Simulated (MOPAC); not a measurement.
A run for MOPAC: PM3 on MgS-, 2S+1 = 2, a spin state set in the input, which need not be the lowest, a point of a bond scan (R = 2.275 Å). Charge -1.

```
PM3 1SCF PRECISE CHARGE=-1 UHF MS=0.5 THREADS=1
MgS

Mg     0.00000000 1     0.00000000 1     0.00000000 1
S      0.00000000 1     0.00000000 1     2.27482900 1
```

The log:

```
*******************************************************************************
 **                                                                           **
 **                              MOPAC v23.2.5                                **
 **                                                                           **
 *******************************************************************************
 ** MOPAC's Digital Object Identifier: https://doi.org/10.5281/zenodo.6511958 **
 **                                                                           **
 ** Please cite the open-source release paper for use of this MOPAC version:  **
 ** J. E. Moussa and J. J. P. Stewart (2026)                                  **
 ** MOPAC: An open-source semiempirical molecular orbital program             **
 ** J. Open Source Softw., 11(119), 8025, https://doi.org/10.21105/joss.08025 **
 *******************************************************************************

                              PM3 CALCULATION RESULTS

 *******************************************************************************
 *  PM3        - The PM3 Hamiltonian to be used
 *  UHF        - UNRESTRICTED HARTREE-FOCK CALCULATION
 *
 *
 *
 *                 CHARGE ON SYSTEM = -1
 *
 *
 *
 *  MS=        - IN MECI, MAGNETIC COMPONENT OF SPIN =  0.5
 *  PRECISE    - TIGHTER CRITERIA TO BE USED
 *  1SCF       - DO 1 SCF AND THEN STOP
 *  THREADS=1  - MULTI-THREADING NOT USED
 *  T=         - A TIME OF 172800.0 SECONDS REQUESTED
 *  DUMP=N     - RESTART FILE WRITTEN EVERY 7200.0 SECONDS REQUESTED
 *******************************************************************************
PM3 1SCF PRECISE CHARGE=-1 UHF MS=0.5 THREADS=1
 MgS

   ATOM   CHEMICAL          X               Y               Z
  NUMBER   SYMBOL      (ANGSTROMS)     (ANGSTROMS)     (ANGSTROMS)

     1      Mg          0.00000000  *   0.00000000  *   0.00000000  *
     2       S          0.00000000  *   0.00000000  *   2.27482900  *



          CARTESIAN COORDINATES

    NO.       ATOM           X           Y           Z

     1        Mg          0.0000      0.0000      0.0000
     2         S          0.0000      0.0000      2.2748

 Mg: (PM3): J. J. P. STEWART, J. COMP. CHEM. 12, 320-341 (1991).
  S: (PM3): J. J. P. STEWART, J. COMP. CHEM. 10, 209 (1989).

           Empirical Formula: Mg S  =     2 atoms



      MOLECULAR POINT GROUP   :   C*v


          UHF CALCULATION, NO. OF ALPHA ELECTRONS =    5
                           NO. OF BETA  ELECTRONS =    4

 -------------------------------------------------------------------------------
 PM3 1SCF PRECISE CHARGE=-1 UHF MS=0.5 THREADS=1
 MgS



     1SCF WAS SPECIFIED, SO BFGS WAS NOT USED
     SCF FIELD WAS ACHIEVED


                              PM3 CALCULATION
                                                       MOPAC v23.2.5 Linux




          FINAL HEAT OF FORMATION =         -7.20907 KCAL/MOL =     -30.16276 KJ/MOL


          COSMO AREA              =         84.43 SQUARE ANGSTROMS
          COSMO VOLUME            =         67.55 CUBIC ANGSTROMS

          IONIZATION POTENTIAL    =          2.923043 EV
          ALPHA SOMO LUMO (EV)    =         -2.923  3.730
          BETA  SOMO LUMO (EV)    =         -3.429  3.366
          NO. OF ALPHA ELECTRONS  =          5
          NO. OF BETA  ELECTRONS  =          4
          MOLECULAR WEIGHT        =         56.3650         POINT GROUP:  C*v

          MOLECULAR DIMENSIONS (Angstroms)

            Atom       Atom       Distance
            S     2   Mg     1     2.27483
            S     2   Mg     1     0.00000
           Mg     1    S     2     0.00000


          SCF CALCULATIONS        =          1





   ATOM   CHEMICAL          X               Y               Z
  NUMBER   SYMBOL      (ANGSTROMS)     (ANGSTROMS)     (ANGSTROMS)

     1      Mg          0.00000000  *   0.00000000  *   0.00000000  *
     2       S          0.00000000  *   0.00000000  *   2.27482900  *

                             CARTESIAN COORDINATES

   1   Mg        0.000000000     0.000000000     0.000000000
   2    S        0.000000000     0.000000000     2.274829000


           Empirical Formula: Mg S  =     2 atoms



      MOLECULAR POINT GROUP   :   C*v


          ALPHA EIGENVALUES
 -17.67666  -4.35400  -3.79570  -2.92304  -2.92304   3.72977   3.72977   5.07796


           BETA EIGENVALUES
 -18.58707  -4.54570  -3.42853  -3.42853   3.36642   4.16845   4.16845   5.02750


              NET ATOMIC CHARGES AND DIPOLE CONTRIBUTIONS

  ATOM NO.   TYPE          CHARGE      No. of ELECS.   s-Pop       p-Pop
    1         Mg          -0.132919        2.1329     0.90958     1.22333
    2          S          -0.867081        6.8671     1.96644     4.90064
 DIPOLE           X         Y         Z       TOTAL
 POINT-CHG.     0.000     0.000    -3.259     3.259
 HYBRID        -0.000     0.000     0.032     0.032
 SUM           -0.000     0.000    -3.227     3.227


          ATOMIC ORBITAL ELECTRON POPULATIONS

     Atom    s        px        py        pz
    1 Mg   0.90958   0.22154   0.22154   0.78026
    2  S   1.96644   1.77846   1.77846   1.34371


                    (SZ)    =    0.500000
                    (S**2)  =    0.796889


          ATOMIC ORBITAL SPIN POPULATIONS

    Atom   Total    s     px     py     pz
         Atomic
    1 Mg  1.2486  0.723  0.088  0.088  0.351
    2  S -0.2486  0.003 -0.088 -0.088 -0.076

 **********************
 *                    *
 * JOB ENDED NORMALLY *
 *                    *
 **********************




 == MOPAC DONE ==
```

The run finished.

Cost: about 0.03 core-seconds (a rough figure).
